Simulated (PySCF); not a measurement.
Gas-phase reaction: 3 GaH3 + 6 C3H4 (propyne) = 3 GaH(CH3)2 + 2 C6H6

Method: PySCF energies plus ideal-gas RRHO corrections (1 bar). † marks an energy on the PBE0/def2-TZVP geometry and frequencies; other levels use their own. 6-31G* has spherical d functions here. All species are closed-shell singlets. Ga: all electrons, no relativistic terms. GaH3, GaH(CH3)2: computed as isolated molecules; such fragments, hydroxides, amides, oligomers or adducts are transient or little studied in the gas.

BLYP/def2-TZVP† gives ΔH°(298 K) = -1135 kJ.

Problem. What do r2SCAN/def2-TZVP†, LDA/def2-TZVP†, HF/6-31G* give?

Solution. r2SCAN/def2-TZVP†: -1364 kJ; LDA/def2-TZVP†: -1532 kJ; HF/6-31G*: -1178 kJ. For scale, ΔH°(298 K) is -1135 kJ at this level, -1290 kJ at ωB97M-V/def2-TZVP†, and runs from -1532 to -1109 kJ over the 17 levels computed.
